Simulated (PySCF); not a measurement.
Gas-phase reaction: 2 CH3SiHCl2 + SiCl2 + (CH3)2Si ⇌ C4H8 (trans-2-butene) + 2 H3SiSiCl3

Energies from PySCF, thermal terms from the rigid-rotor harmonic-oscillator model, ideal gas at 1 bar. † marks an energy on the PBE0/def2-TZVP geometry and frequencies. All species are closed-shell singlets. (CH3)2Si, H3SiSiCl3: computed as isolated molecules; such fragments, hydroxides, amides, oligomers or adducts are transient or little studied in the gas.

LDA/def2-TZVP† gives ΔH°(298 K) = -143 kJ.

Q: What do PBE0/def2-SVP†, ωB97X-V/def2-TZVP†, BLYP/def2-TZVP† give?

A: PBE0/def2-SVP†: -137 kJ; ωB97X-V/def2-TZVP†: -132 kJ; BLYP/def2-TZVP†: -78 kJ. For scale, ΔH°(298 K) is -143 kJ at this level, -87 kJ at ωB97M-V/def2-TZVP†, and runs from -201 to -78 kJ over the 19 levels computed.
